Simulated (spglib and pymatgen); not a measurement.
Film: NbCrGe, P-62m (No. 189), a = b = 6.7698 Å, c = 3.3773 Å, α = β = 90.00°, γ = 120.00°.

Substrate: Ge, Fd-3m, origin choice 1 (No. 227), a = b = c = 5.6749 Å, α = β = γ = 90.00°; face (110).

Q: How well do low-index faces of NbCrGe match Ge (110)? Give a small common cell within about 3 % in length and 1 % in angle.

A: One answer among several that fit: lattice matching after Zur and McGill, cells up to 250 Å², about 3 % in length and 1 % in angle, strain as put on the film; geometry alone, chemistry at the interface ignored.

| film face | film meshes | substrate meshes | area (Å²) | side 1 (Å) | side 2 (Å) | angle (°) | strain 1 (%) | strain 2 (%) |
|---|---|---|---|---|---|---|---|---|
| (001) | none | – | – | – | – | – | – | – |
| (100) | 3 | 3 | 68.3 | 6.95 | 9.83 | 90.0 | +2.7 | -3.0 |
| (110) | 3 | 5 | 113.9 | 9.83 | 12.04 | 74.2 | -3.0 | -1.3 |
| (101) | none | – | – | – | – | – | – | – |

Ge: Coordinates from mp-32 of the Materials Project (computed, not measured).

The structure is the DFT-relaxed one (GGA, GGA+U or r2SCAN) of Materials Project entry mp-21440. Analysis: spglib and pymatgen, 0.01 Å.
